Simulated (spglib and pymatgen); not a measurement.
Simulated powder pattern, Cu Kα1, λ = 1.54056 Å (kinematic, ideal powder, no thermal factors, no anomalous dispersion; the 14 strongest lines at most, above 1 %, up to 2θ = 90°):

```csv
2θ (°),I/Imax (%)
24.87,34
29.93,21
35.55,100
39.38,26
40.32,18
50.17,18
51.02,13
51.30,11
56.85,9.7
57.63,14
70.21,13
74.59,11
75.27,8.2
82.23,9.3
```

Problem. Pick the candidate that matches the pattern.
A) Dy(CoB)2, I4/mmm (No. 139), a = b = 3.5285 Å, c = 9.3696 Å, α = β = γ = 90.00°
B) DyCoC2, Amm2 (No. 38), a = 3.5589 Å, b = 4.4703 Å, c = 5.9650 Å, α = β = γ = 90.00°
C) Dy2FeCo3, R-3m, hexagonal axes (No. 166), a = b = 5.1983 Å, c = 11.9307 Å, α = β = 90.00°, γ = 120.00°
D) Dy(CoGe)2, I4/mmm (No. 139), a = b = 3.9188 Å, c = 10.0487 Å, α = β = γ = 90.00°

Solution. B, DyCoC2, Amm2 (No. 38), a = 3.5589 Å, b = 4.4703 Å, c = 5.9650 Å, α = β = γ = 90.00°

Other candidates: Dy(CoB)2, DFT-relaxed, Materials Project mp-5135; Dy(CoGe)2, DFT-relaxed, Materials Project mp-19771; Dy2FeCo3, DFT-relaxed, Materials Project mp-1225366.

Structure: Materials Project mp-3847, relaxed with DFT. By spglib and pymatgen, symprec 0.01 Å.
